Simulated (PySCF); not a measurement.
Gas-phase reaction: 3 ZrCl2(OH)2 ⇌ 2 ZrCl3OH + ZrO2 + 2 H2O

Method: PySCF energies plus ideal-gas RRHO corrections (1 bar). S°(298 K) at PBE0/def2-TZVP differs from the NASA 1993 table for ZrO2 (-6 J/mol/K); whether the harmonic model or the table's entry is off was not settled. † marks an energy on the PBE0/def2-TZVP geometry and frequencies. MP2 and CCSD(T) freeze the core. All species are closed-shell singlets. B3LYP is the form with VWN-RPA correlation. Zr: scalar-relativistic def2 core potential, no spin-orbit coupling. ZrCl2(OH)2, ZrCl3OH: computed as isolated molecules; such fragments, hydroxides, amides, oligomers or adducts are transient or little studied in the gas. MP2 isn't extrapolated to the basis-set limit; its ΔH°(298 K) is 640.2 kJ in def2-SVP and 589.5 kJ in def2-TZVPP. CCSD(T) isn't extrapolated to the basis-set limit; its ΔH°(298 K) is 682.1 kJ in def2-SVP and 637.5 kJ in def2-TZVPP. The harmonic model lacks anharmonicity and excited electronic states, which grow with temperature; levels with a mode under 35 cm⁻¹ are left out. Soft modes under 120 cm⁻¹ make the harmonic entropy rough for ZrCl2(OH)2, ZrCl3OH. Warning, large T1 diagnostic: ZrO2 (CCSD(T)/def2-TZVPP†).

ΔH° and ΔS° at 298 K: B3LYP/def2-TZVP† 630 kJ, 237 J/K; CCSD(T)/def2-TZVPP† 638 kJ, 237 J/K; MP2/def2-TZVPP† 589 kJ, 237 J/K.

Task: With the heat capacities included, give log10 K (1 bar) at 500, 600, 1200, 1600, 2000 K from B3LYP/def2-TZVP†, CCSD(T)/def2-TZVPP†, MP2/def2-TZVPP†.

Result: 
| T (K) | B3LYP/def2-TZVP† | CCSD(T)/def2-TZVPP† | MP2/def2-TZVPP† |
|---|---|---|---|
| 500 | -53.7 | -54.5 | -49.4 |
| 600 | -42.9 | -43.5 | -39.3 |
| 1200 | -16.4 | -16.7 | -14.6 |
| 1600 | -10.0 | -10.2 | -8.6 |
| 2000 | -6.2 | -6.4 | -5.1 |
